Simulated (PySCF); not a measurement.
C2H4F2Si, SMILES F/C=C\[SiH2]F. Heavy atoms are numbered as in [F:1]/[CH:2]=[CH:3]\[SiH2:4][F:5]. Hydrogens are named by the atom that carries them.

Coordinates come from a TPSSh-D3(BJ)/def2-SVP optimisation. The structure was generated by enumeration; whether it is a known compound was not checked. The values are those of a single conformer.

All values below come from B3LYP/pcSseg-1 run with PySCF.

GIAO shieldings, no solvent; atoms alike by connectivity are averaged. δ = σ(ref) − σ: ¹⁹F against CFCl3 (σ = 161.7 ppm); ¹³C against TMS (σ = 181.3 ppm); ²⁹Si against TMS (σ = 338.7 ppm); ¹H against TMS (σ = 31.68 ppm), references at their B3LYP-D3(BJ)/def2-TZVP geometries, non-relativistic.

Computed chemical shifts:
```tsv
nucleus	atoms	count	δ (ppm)
¹⁹F	F1	1	-88.7
¹⁹F	F5	1	-236.6
¹³C	C2 (CH)	1	174.2
¹³C	C3 (CH)	1	110.0
²⁹Si	Si4 (SiH2)	1	-8.7
¹H	H on C2	1	7.26
¹H	H on Si4	2	5.75
¹H	H on C3	1	5.20
```
